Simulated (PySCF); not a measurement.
Gas-phase reaction: 3 SiH₂ClNH₂ + Si₂N + 3 HCl → 2 SiH₂(NH₂)₂ + 3 SiHCl₂

Energies from PySCF, thermal terms from the rigid-rotor harmonic-oscillator model, ideal gas at 1 bar. † marks an energy on the PBE0/def2-TZVP geometry and frequencies; other levels use their own. 6-31G* has spherical d functions here. Open shells (unrestricted): Si₂N (multiplicity 2), SiHCl₂ (multiplicity 2); the rest are closed-shell singlets. Spin-orbit splitting is ignored; it lowers the true energy and changes the entropy of Si₂N. B3LYP is the form with VWN-RPA correlation. SiH₂ClNH₂, SiH₂(NH₂)₂, SiHCl₂: computed as isolated molecules; such fragments, hydroxides, amides, oligomers or adducts are transient or little studied in the gas.

```json
[
 {"level": "B3LYP/6-31G*", "ΔH°(298 K), kJ": "-115"},
 {"level": "B3LYP/def2-TZVP†", "ΔH°(298 K), kJ": "[?]"},
 {"level": "BLYP/def2-TZVP†", "ΔH°(298 K), kJ": "[?]"},
 {"level": "M06-2X/def2-TZVP†", "ΔH°(298 K), kJ": "[?]"},
 {"level": "PBE/def2-SVP", "ΔH°(298 K), kJ": "-155"},
 {"level": "PBE/def2-TZVP†", "ΔH°(298 K), kJ": "[?]"},
 {"level": "PBE0/def2-SVP†", "ΔH°(298 K), kJ": "-172"},
 {"level": "ωB97M-V/def2-TZVP†", "ΔH°(298 K), kJ": "-142"}
]
```

**Question.** Some entries are withheld; supply them.

**Answer.** 
- B3LYP/def2-TZVP†, ΔH°(298 K), kJ: -133
- BLYP/def2-TZVP†, ΔH°(298 K), kJ: -102
- M06-2X/def2-TZVP†, ΔH°(298 K), kJ: -173
- PBE/def2-TZVP†, ΔH°(298 K), kJ: -165
